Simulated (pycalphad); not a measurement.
CALPHAD calculation (pycalphad, COST 507 light-alloy database (1999)), 1 atm. No gas phase is included, though pure Li and Mg would boil below 1377 °C. These are 1990s assessments: newer ones move some temperatures and phases. Not assessed as a whole: an extrapolation from subsystems, which can miss ternary compounds. Kinetics are ignored, which matters at the lower temperatures.

Task: How does the equilibrium phase assembly of Al-1.03Mg-6.5Li-12.74Cu (at.%) change on cooling from 1377 °C to 97 °C?

Result: 
| T (°C) | phases above | phases below |
|---|---|---|
| 558.8 | LIQUID | FCC_A1 + LIQUID |
| 528.8 | FCC_A1 + LIQUID | ALCULI_TB + FCC_A1 + LIQUID |
| 527.4 | ALCULI_TB + FCC_A1 + LIQUID | ALCULI_T1 + ALCULI_TB + FCC_A1 + LIQUID |
| 512.9 | ALCULI_T1 + ALCULI_TB + FCC_A1 + LIQUID | ALCULI_T1 + ALCULI_TB + FCC_A1 |
| 391.3 | ALCULI_T1 + ALCULI_TB + FCC_A1 | ALCULI_T1 + ALCULI_TB + FCC_A1 + SPHASE |
Changes were sought between steps of 40 K, so a narrower field can be missed.

Database names, with the compositions (at.%) that they take in these runs: ALCULI_TB: Al 60 Cu 32 Li 8; ALCULI_T1: Al 50 Li 25 Cu 25; SPHASE: Al 50 Mg 25 Cu 25. FCC_A1 is fcc.
